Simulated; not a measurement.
DFT, PBE, plane waves, the program's default PAW files: Sr4As2O, supercell, atoms displaced (from the phase in space group 139, mp-8299) (OAs2Sr4), 7 atoms. Basis and mesh were picked for this test and aren't claimed converged.

```yaml
cell: 8.87, 8.87, 8.87 Å; 148.2, 148.2, 45.6°
distance_to_the_nearest_atom: 2.38 to 3.15 Å
task: single point
k mesh: 4×4×6
hamiltonian.xc: pbe
kind_of_files: paw
scf.occupations.method: fermi_dirac
scf.occupations.width: 0.05 eV
output.forces: true
binding of workers (--pin): off
k-point pools (--kpoint-pools): 1
memory maximum (--max-ram): 8GiB
accuracy: medium (default)
basis.precision: auto (default)
basis.xc_grid: 2 (default)
scf.mixing.algorithm: auto (default)
scf.mixing.preconditioner: auto (default)
scf.convergence.dr2_threshold: 1.92898e-07 (default)
scf.lower_state_search: light (default)
k-points after symmetry: 52
bands_at_the_start: 45
electrons: 76
plane waves at Γ: 3783
cutoff (eV): 420
FFT grid: 36×36×60
symmetry_operations: 1
```

One run each.

All on 4 threads. Base settings, kept where nothing else is said: scf.eigensolver.kind = auto (default), scf.eigensolver.mixed_precision = false (default), scf.eigensolver.cushion = auto (default), scf.eigensolver.full_accuracy = false (default), scf.algorithm = auto (default) (scf.eigensolver.max_subspace_factor, scf.eigensolver.real_solve not set). The settings tried:
- the base settings
- scf.eigensolver.mixed_precision = true
- scf.eigensolver.real_solve = false
- scf.eigensolver.kind = davidson, scf.eigensolver.cushion = true
- scf.eigensolver.kind = davidson, scf.eigensolver.max_subspace_factor = 6
- scf.eigensolver.kind = davidson
- scf.eigensolver.kind = davidson, scf.eigensolver.max_subspace_factor = 2
- scf.algorithm = density_mixing
- scf.eigensolver.full_accuracy = true
- scf.algorithm = direct_min
- scf.eigensolver.kind = davidson, scf.eigensolver.mixed_precision = true

Q: Predict which of these converge in the fewest applications of H to a band.

A: Fewest applications of H to a band, with those close behind: scf.eigensolver.real_solve = false (40780); the base settings (40866); scf.algorithm = density_mixing (40866). Most among those that reach the base run's result: scf.algorithm = direct_min (135073). All converged.

```
setting                                                                   applications of H to a band  SCF iterations (all cycles of the run, searches included)        end
------------------------------------------------------------------------  ---------------------------  ---------------------------------------------------------  ---------
scf.eigensolver.real_solve = false                                                              40780                                                          7  converged
the base settings                                                                               40866                                                          7  converged
scf.algorithm = density_mixing                                                                  40866                                                          7  converged
scf.eigensolver.kind = davidson, scf.eigensolver.max_subspace_factor = 6                        55399                                                          7  converged
scf.eigensolver.kind = davidson, scf.eigensolver.mixed_precision = true                         58050                                                          7  converged
scf.eigensolver.mixed_precision = true                                                          58050                                                          7  converged
scf.eigensolver.kind = davidson                                                                 58474                                                          7  converged
scf.eigensolver.kind = davidson, scf.eigensolver.cushion = true                                 60528                                                          7  converged
scf.eigensolver.kind = davidson, scf.eigensolver.max_subspace_factor = 2                        68917                                                          8  converged
scf.eigensolver.full_accuracy = true                                                            92572                                                          6  converged
scf.algorithm = direct_min                                                                     135073                                                          7  converged
```

An iteration's cost differs between solvers, so these counts don't give the time.

Keys are those of the program.
